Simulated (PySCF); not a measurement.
Gas-phase reaction: Al + NH3 → AlH3 + N

Energies from PySCF (xtb for GFN2), thermal terms from the rigid-rotor harmonic-oscillator model, ideal gas at 1 bar. † marks an energy on the PBE0/def2-TZVP geometry and frequencies; other levels use their own. MP2 freezes the core. Open shells (unrestricted): Al (multiplicity 2), N (multiplicity 4); the rest are closed-shell singlets. GFN2 has no spin-polarisation term. Spin-orbit splitting is ignored; it lowers the true energy and changes the entropy of Al. AlH3: computed as isolated molecules; such fragments, hydroxides, amides, oligomers or adducts are transient or little studied in the gas. MP2 isn't extrapolated to the basis-set limit.

r2SCAN/def2-TZVP† gives ΔH°(298 K) = 295 kJ.

Problem. What do BLYP/def2-TZVP†, MP2/def2-SVP†, GFN2-xTB give?

Solution. BLYP/def2-TZVP†: 338 kJ; MP2/def2-SVP†: 262 kJ; GFN2-xTB: 320 kJ. For scale, ΔH°(298 K) is 295 kJ at this level, 308 kJ at ωB97M-V/def2-TZVP†, and runs from 58 to 417 kJ over the 20 levels computed.
